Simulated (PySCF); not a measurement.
Gas-phase reaction: Si2H5 + SiH3 + 2 C3H8 → 3 ethylsilane

Energies from PySCF, thermal terms from the rigid-rotor harmonic-oscillator model, ideal gas at 1 bar. † marks an energy on the PBE0/def2-TZVP geometry and frequencies; other levels use their own. Open shells (unrestricted): Si2H5 (multiplicity 2), SiH3 (multiplicity 2); the rest are closed-shell singlets. B3LYP is the form with VWN-RPA correlation. Si2H5: computed as isolated molecules; such fragments, hydroxides, amides, oligomers or adducts are transient or little studied in the gas.

PBE0/def2-TZVP gives ΔH°(298 K) = -290 kJ.

Task: What do B3LYP/def2-TZVP†, r2SCAN/def2-TZVP†, PBE0/def2-QZVP† give?

Result: B3LYP/def2-TZVP†: -293 kJ; r2SCAN/def2-TZVP†: -289 kJ; PBE0/def2-QZVP†: -291 kJ. For scale, ΔH°(298 K) is -290 kJ at this level, -336 kJ at ωB97M-V/def2-TZVP†, and runs from -336 to -222 kJ over the 20 levels computed († marks an energy on the PBE0/def2-TZVP geometry).
